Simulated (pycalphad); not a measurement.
Effect of Ti content in Fe-Ti

Source of the numbers: pycalphad with the COST 507 light-alloy database (1999); pressure 1 atm. The database dates from 1999; later assessments differ in places, in temperatures and in the compounds included. Amounts are mole fractions of atoms. Kinetics are ignored, which matters at the lower temperatures.

Q: One of these alloys has its liquidus at 1789 K, its solidus at 1754 K, and holds BCC_A2 1.00, LAVES_C14 under 0.01 at 950 K. Which?
A. Fe-0.3431Ti (wt.%)
B. Fe-2.721Ti (wt.%)
C. Fe-1.357Ti (wt.%)
D. Fe-0.5061Ti (wt.%)
E. Fe-0.6779Ti (wt.%)

A: C, Fe-1.357Ti (wt.%). The others: Fe-0.3431Ti (wt.%), liquidus 1806, solidus 1795; Fe-0.5061Ti (wt.%), liquidus 1803, solidus 1788; Fe-0.6779Ti (wt.%), liquidus 1800, solidus 1780; Fe-2.721Ti (wt.%), liquidus 1765, solidus 1708

Database names, with the compositions (at.%) that they take in these runs: LAVES_C14: Fe 67-72 Ti 28-33. BCC_A2 is bcc.
